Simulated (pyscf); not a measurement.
9 silicon, germanium or tin steps of one kind (four-centre exchange, closed-shell): reaction energy in eV, from the separated reactants or the lowest minimum found. Optimised with ωB97X-D3(BJ)/def2-SVP in PySCF. Functionals in def2-TZVP; the last column is ωB97M-D3(BJ)/def2-TZVP. Rows were drawn at random from the steps of this kind and element class whose saddle was verified and whose references are stable.

| step | PBE | r²SCAN | B3LYP-D3(BJ) | ωB97M-D3(BJ) |
|---|---|---|---|---|
| `[OH][Si]([OH])([OH])[Cl]` + `[OH2]` → `[OH][Si]([OH])([OH])[OH]` + `[ClH]` | -0.09 | -0.14 | -0.15 | -0.15 |
| `[NH2][SiH]` [singlet] + `[FH]` → `[NH2][Si][F]` [singlet] + `[H][H]` | -1.66 | -1.76 | -1.72 | -1.71 |
| `[SiH3][NH][SiH3]` + `[FH]` → `[F][SiH3]` + `[NH2][SiH3]` | (withheld) | -0.84 | -0.81 | -0.80 |
| `[OH][SiH2][PH2]` + `[H][H]` → `[PH3]` + `[OH][SiH3]` | +0.08 | +0.08 | +0.02 | -0.02 |
| `[Br][SiH2][Br]` + `[NH3]` → `[NH2][SiH]([Br])[Br]` + `[H][H]` | -0.41 | -0.51 | -0.48 | -0.48 |
| `[O]=[P][SiH3]` + `[H][H]` → `[O]=[PH]` + `[SiH4]` | -0.12 | -0.17 | -0.22 | -0.30 |
| `[Cl][GeH2][Cl]` + `[ClH]` → `[Cl][GeH]([Cl])[Cl]` + `[H][H]` | -0.53 | -0.59 | -0.56 | -0.51 |
| `[SiH3][O][SiH3]` + `[ClH]` -> `[SiH3][O][SiH2][Cl]` + `[H][H]` | -0.91 | -1.00 | -0.95 | -0.94 |
| `[NH2][SiH]([NH2])[NH2]` + `[FH]` → `[NH2][Si]([NH2])([NH2])[F]` + `[H][H]` | (withheld) | -1.65 | -1.57 | -1.56 |

Q: What belongs in the gaps?

A: 
- `[SiH3][NH][SiH3]` + `[FH]` → `[F][SiH3]` + `[NH2][SiH3]`, PBE: -0.82
- `[NH2][SiH]([NH2])[NH2]` + `[FH]` → `[NH2][Si]([NH2])([NH2])[F]` + `[H][H]`, PBE: -1.49

Differences from the last column (eV): PBE: mean +0.06, median +0.06, mean size 0.07, lower in 2 of 9; r²SCAN: mean -0.01, median -0.04, mean size 0.07, lower in 6 of 9; B3LYP-D3(BJ): mean 0.00, median -0.01, mean size 0.03, lower in 6 of 9. PBE is closest for row 7 (0.02 eV apart) and farthest for row 6 (0.18 eV). PBE, r²SCAN and M06-2X carry no added dispersion term. The last column is a level with limits of its own. Elements up to Kr have no core potential and no relativistic terms here.
